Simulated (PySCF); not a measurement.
Computed shifts of a molecule C4H8Si, PBE/pcSseg-1 run with PySCF, GIAO, gas phase, atoms alike by connectivity averaged where their shifts nearly agree, in ppm (number of nuclei): ²⁹Si: -33.6 (1). ¹³C: 145.5 (2), 143.1 (2). ¹H: 6.63 (2), 6.60 (4), 4.87 (2). References: ²⁹Si against TMS (σ = 335.4 ppm); ¹³C against TMS (σ = 182.0 ppm); ¹H against TMS (σ = 31.49 ppm), references at their B3LYP-D3(BJ)/def2-TZVP geometries, non-relativistic. Geometry optimised at B3LYP-D3(BJ)/def2-SVP. One conformer was computed; it need not be the lowest.

**Question.** Pick the molecule that these values belong to.
A) C1=CC[SiH2]C1
B) CC1=CC[SiH2]1
C) CCC#C[SiH3]
D) C=C[SiH2]C=C

**Answer.** D, C=C[SiH2]C=C
